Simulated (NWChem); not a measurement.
System: C₃H₄N₂; SMILES C/C=N/C#N

Computed with NWChem. Pople sets run with spherical d functions. STO-3G and 3-21G are far too small for this property and stand as cheap habits. Coordinates come from a PBE0/def2-SVP optimisation. Field at 589 nm.

```tsv
level	isotropic polarisability (bohr³)	anisotropy (bohr³)	relative time
B3LYP/STO-3G	25.8	37.3	1
B3LYP/6-31G*	45.1	50.5	4
B3LYP/def2-SVP	46.2	49.6	5
B3LYP/def2-SVPD	54.8	49.7	20
B3LYP/aug-cc-pVDZ	56.3	50.9	40
```

Times are rough ratios from one shared machine.
